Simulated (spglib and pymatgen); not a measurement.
Space group C2/c (No. 15); a = 9.386 Å, b = 10.805 Å, c = 15.721 Å, α = 90.00°, β = 105.00°, γ = 90.00°

```csv
atom,site,symmetry,x,y,z
Na,4e,2,0.0000,0.4208,0.2500
Na,4b,-1,0.0000,0.5000,0.0000
Na,8f,1,0.1190,0.1467,0.5728
Na,8f,1,0.2694,0.2210,0.1404
Si,8f,1,0.1565,0.0803,0.3607
Se,4e,2,0.0000,0.0362,0.7500
Se,8f,1,0.0538,0.2558,0.3942
Se,8f,1,0.3050,0.4356,0.0304
Se,8f,1,0.3675,0.1235,0.3218
```

Q: Do the factor-group analysis of the Γ-point phonons.

A: Point group 2/m, 30 atoms in the primitive cell, 90 modes. Γ = 20Ag + 22Bg + 23Au + 25Bu. Acoustic: Au + 2Bu. IR active: 22Au + 23Bu. Raman active: 20Ag + 22Bg. Silent: none. (Labels as in phonopy's character tables, standard setting.)

Q: State what symmetry allows for the dielectric, piezoelectric and elastic tensors.

A: Point group: 2/m
Centre of inversion: yes
Chiral (Sohncke) group: no
Spontaneous polarisation: forbidden
Dielectric tensor: 4 independent; non-zero ε11, ε22, ε33, ε13
Piezoelectric tensor: all zero
Elastic tensor: 13 independent; non-zero C11, C12, C13, C15, C22, C23, C25, C33, C35, C44, C46, C55, C66

(Cartesian frame: b along y, a along x; Voigt indices.)

Coordinates from mp-16961 of the Materials Project (computed, not measured). Analysis: spglib and pymatgen, 0.01 Å.
